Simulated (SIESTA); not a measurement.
SIESTA 5.4.2, DFT, PBE, numerical atomic orbitals DZP, PseudoDojo PBE standard norm-conserving (rewritten from UPF to PSML): CdAg2GeS4 (from the phase in space group 31, mp-554105) (S8Ge2Ag4Cd2), 16 atoms. Basis and mesh were picked for this test and aren't claimed converged.

```yaml
cell: 7.79, 7.04, 6.64 Å; 90, 90, 90°
task: scf
k mesh: 2×2×2
PAO.BasisSize: DZP
PAO.EnergyShift: 0.01 Ry
MeshCutoff: 300 Ry
ElectronicTemperature: 300 K
MaxSCFIterations: 200
SCF.DM.Tolerance: 0.0001
Diag.ParallelOverK: true
SolutionMethod: diagon (default)
Diag.Algorithm: Divide-and-Conquer (default)
SCF.H.Tolerance: 0.001 eV (default)
k-points: 8
basis_orbitals: 254
electrons: 192
real_space_mesh: 90×80×72
```

Settings of this run: SCF.Mixer.Method = Pulay, SCF.Mixer.Weight = 0.01, SCF.Mixer.History = 6, SCF.Mix = Hamiltonian, SCF.Mixer.Variant = stable, SCF.Mix.First = true, SCF.Mixer.Restart = 0; 2 ranks.

| iteration | FreeEng (eV) | dDmax | dHmax (eV) |
|---|---|---|---|
| 1 | -33610.482389 | 1.437375 | 22.325353 |
| 2 | -33616.452492 | 0.050225 | 20.963817 |
| 3 | -33657.379336 | 0.429816 | 8.443128 |
| 4 | -33656.448064 | 0.433759 | 8.585876 |
| 5 | -33656.420344 | 0.005017 | 8.561380 |
| 6 | -33662.487330 | 0.142069 | 2.780066 |
| 7 | -33663.048779 | 0.092521 | 1.995956 |
| 8 | -33663.087189 | 0.060821 | 1.462706 |
| 9 | -33663.198515 | 0.013221 | 0.902707 |
| 10 | -33663.249047 | 0.016535 | 0.464209 |
| 11 | -33663.268716 | 0.010304 | 0.042602 |
| 12 | -33663.268898 | 0.002443 | 0.065660 |
| 13 | -33663.269564 | 0.002261 | 0.011152 |
| 14 | -33663.269573 | 0.000304 | 0.013618 |
| 15 | -33663.269476 | 0.001069 | 0.038355 |
| 16 | -33663.269621 | 0.001105 | 0.004740 |
| 17 | -33663.269622 | 0.000032 | 0.004968 |
| 18 | -33663.269624 | 0.000057 | 0.005428 |
| 19 | -33663.269636 | 0.000224 | 0.003557 |
| 20 | -33663.269637 | 0.000015 | 0.003520 |
| 21 | -33663.269646 | 0.000402 | 0.000817 |
| 22 | -33663.269646 | 0.000002 | 0.000812 |

It converged after 22 SCF iterations.

### Question
The cycle is slow. Which setting should be changed?

### Answer
This is not unique; one that fits is SCF.Mixer.Weight = 0.35 (10 SCF iterations) or SCF.Mixer.Weight = 0.5 (10 SCF iterations) or SCF.Mixer.Weight = 0.25 (11 SCF iterations) or SCF.Mixer.Weight = 0.8 (11 SCF iterations), all else kept. The other changes of this size gave: SCF.Mixer.Weight = 0.15 (13). The first change moves the result by: energy under 0.001 meV/atom, forces (largest component) 0.36 meV/Å, pressure under 0.001 GPa. Counts are of single runs.
